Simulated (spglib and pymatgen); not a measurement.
A powder of Zr2N is tetragonal.

Simulated powder pattern, Cu Kα, λ = 1.54184 Å (kinematic, ideal powder, no thermal factors, no anomalous dispersion; the 18 strongest lines at most, above 1 %, up to 2θ = 90°):

```json
[
 {"2θ (°)": "23.24", "I/Imax (%)": "4.9"},
 {"2θ (°)": "31.70", "I/Imax (%)": "7.3"},
 {"2θ (°)": "33.10", "I/Imax (%)": "43"},
 {"2θ (°)": "35.88", "I/Imax (%)": "100"},
 {"2θ (°)": "37.14", "I/Imax (%)": "30"},
 {"2θ (°)": "46.49", "I/Imax (%)": "10"},
 {"2θ (°)": "47.51", "I/Imax (%)": "15"},
 {"2θ (°)": "55.47", "I/Imax (%)": "3.0"},
 {"2θ (°)": "55.57", "I/Imax (%)": "9.2"},
 {"2θ (°)": "58.25", "I/Imax (%)": "19"},
 {"2θ (°)": "60.94", "I/Imax (%)": "19"},
 {"2θ (°)": "61.79", "I/Imax (%)": "3.0"},
 {"2θ (°)": "66.22", "I/Imax (%)": "12"},
 {"2θ (°)": "68.65", "I/Imax (%)": "12"},
 {"2θ (°)": "68.74", "I/Imax (%)": "9.5"},
 {"2θ (°)": "71.92", "I/Imax (%)": "12"},
 {"2θ (°)": "76.06", "I/Imax (%)": "7.3"},
 {"2θ (°)": "85.41", "I/Imax (%)": "5.0"}
]
```

### Question
Assign Miller indices and find the cell.

### Answer
Centring P, a = b = 5.4130 Å, c = 3.3078 Å, α = β = γ = 90.00°. Lines: 23.24° (110), 31.70° (101), 33.10° (200), 35.88° (111), 37.14° (210), 46.49° (211), 47.51° (220), 55.47° (221), 55.57° (002), 58.25° (301), 60.94° (311), 61.79° (320), 66.22° (202), 68.65° (321), 68.74° (212), 71.92° (410), 76.06° (222), 85.41° (421). The structure behind the pattern has space group P4₂/mnm (No. 136); the lines alone need not fix it.

Structure: Materials Project mp-1014265, relaxed with DFT. Analysis: spglib and pymatgen, 0.01 Å.
